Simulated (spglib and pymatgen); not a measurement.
Space group Fm-3m (No. 225); a = b = c = 9.4111 Å, α = β = γ = 90.00°

```json
[
 {"atom": "K", "site": "4b", "symmetry": "m-3m", "x": "0.5000", "y": "0.5000", "z": "0.5000"},
 {"atom": "Cs", "site": "8c", "symmetry": "-43m", "x": "0.2500", "y": "0.2500", "z": "0.2500"},
 {"atom": "As", "site": "4a", "symmetry": "m-3m", "x": "0.0000", "y": "0.0000", "z": "0.0000"},
 {"atom": "F", "site": "24e", "symmetry": "4m.m", "x": "0.0000", "y": "0.0000", "z": "0.2215"}
]
```

### Question
How many optical modes are there at Γ, of which symmetry, and which show in IR and Raman spectra?

### Answer
Point group m-3m, 10 atoms in the primitive cell, 30 modes. Γ = A1g + Eg + T1g + 2T2g + 5T1u + T2u. Acoustic: T1u. IR active: 4T1u. Raman active: A1g + Eg + 2T2g. Silent: T1g + T2u. (Labels as in phonopy's character tables, standard setting.)

Coordinates from mp-1113137 of the Materials Project (computed, not measured). By spglib and pymatgen, symprec 0.01 Å.
